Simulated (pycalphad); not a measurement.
CALPHAD calculation (pycalphad, COST 507 light-alloy database (1999)), 1 atm. The data set is of 1999 and partly superseded.

### Question
How does the equilibrium phase assembly of Al-4.08Zn-0.38Sn (at.%) change on cooling from 827 °C to 77 °C?

### Answer
| T (°C) | phases above | phases below |
|---|---|---|
| 642.4 | LIQUID | FCC_A1 + LIQUID |
| 204.5 | FCC_A1 + LIQUID | BCT_A5 + FCC_A1 + LIQUID |
| 204.3 | BCT_A5 + FCC_A1 + LIQUID | BCT_A5 + FCC_A1 |
| 166.6 | BCT_A5 + FCC_A1 | BCT_A5 + FCC_A1 + HCP_ZN |
Changes were sought between steps of 25 K, so a narrower field can be missed.

FCC_A1 is fcc; HCP_ZN is hcp (Zn); BCT_A5 is bct (Sn).
